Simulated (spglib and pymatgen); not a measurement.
## ZrFeSi: one structure

An unreduced description of a crystal follows.

```
CELL_PARAMETERS angstrom
     -4.56233     4.89700    -4.40385
     -7.09867    -1.00056     2.59036
     -2.04018     2.96805     1.76284
ATOMIC_POSITIONS crystal
  Fe 0.49471 0.72050 0.33247
  Fe 0.62078 0.41606 0.01084
  Fe 0.99471 0.91606 0.13691
  Fe 0.12078 0.22050 0.20640
  Si 0.45144 0.35995 0.73629
  Si 0.16405 0.85995 0.52368
  Si 0.95144 0.27661 0.81963
  Si 0.66405 0.77661 0.60702
  Zr 0.25432 0.57955 0.21381
  Zr 0.36117 0.07955 0.60696
  Zr 0.86117 0.55701 0.12950
  Zr 0.75432 0.05701 0.73635
```

**Question.** Reduce this cell to its standard setting and name the space group.

**Answer.** Orthorhombic, point group mmm, Pearson symbol oP12; the primitive cell holds 12 atoms. Sites, in one of the equivalent choices of origin:

Space group Pnma (No. 62); a = 6.483 Å, b = 4.010 Å, c = 6.936 Å, α = β = γ = 90.00°

| atom | site | symmetry | x | y | z |
|---|---|---|---|---|---|
| Zr | 4c | .m. | 0.0113 | 0.2500 | 0.6966 |
| Fe | 4c | .m. | 0.3478 | 0.2500 | 0.4370 |
| Si | 4c | .m. | 0.2083 | 0.2500 | 0.1063 |

The structure is the DFT-relaxed one (GGA, GGA+U or r2SCAN) of Materials Project entry mp-1102452. By spglib and pymatgen, symprec 0.01 Å.
